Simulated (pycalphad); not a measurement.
CALPHAD calculation (pycalphad, COST 507 light-alloy database (1999)), 1 atm. The database dates from 1999; later assessments differ in places, in temperatures and in the compounds included. Diffusion is slow at the low end, where real alloys seldom reach equilibrium.

Molar enthalpy of Mg-23.13Cu-2.363Al (wt.%) in equilibrium (SER reference):

| T (°C) | H (kJ/mol) | phases |
|---|---|---|
| 777 | 27.70 | liquid |
| 737 | 26.35 | liquid |
| 697 | 25.01 | liquid |
| 657 | 23.66 | liquid |
| 617 | 22.33 | liquid |
| 577 | 21.04 | liquid |
| 557 | 20.40 | liquid |
| 537 | 19.03 | liquid + hcp |
| 497 | 13.65 | hcp + liquid + LAVES_C15 |
| 477 | 8.92 | hcp + CUMG2 + LAVES_C15 |
| 457 | 8.32 | hcp + CUMG2 + LAVES_C15 |
| 417 | 7.13 | hcp + CUMG2 + LAVES_C15 |
| 377 | 5.97 | hcp + CUMG2 + LAVES_C15 |
| 337 | 4.82 | hcp + CUMG2 + LAVES_C15 |
| 297 | 3.70 | hcp + CUMG2 + LAVES_C15 |
| 257 | 2.59 | hcp + CUMG2 + LAVES_C15 |
| 217 | 1.50 | hcp + CUMG2 + LAVES_C15 |
| 177 | 0.43 | hcp + CUMG2 + LAVES_C15 |
| 137 | -0.62 | hcp + CUMG2 + LAVES_C15 |
| 97 | -1.66 | hcp + CUMG2 + LAVES_C15 |

Cooling from 557 °C to 477 °C, across the freezing range, releases 11.5 kJ/mol, or 404 J/g. The slope is 32 J/(mol K) in the liquid and 30 J/(mol K) just below the solidus, where it includes any heat of precipitation. Liquidus 548 °C, solidus 481 °C. Changes were sought between steps of 20 K, so a narrower field can be missed.

Database names, with the compositions (at.%) that they take in these runs: LAVES_C15: Cu 45-47 Mg 33 Al 19-22; CUMG2: Mg 67 Cu 33.
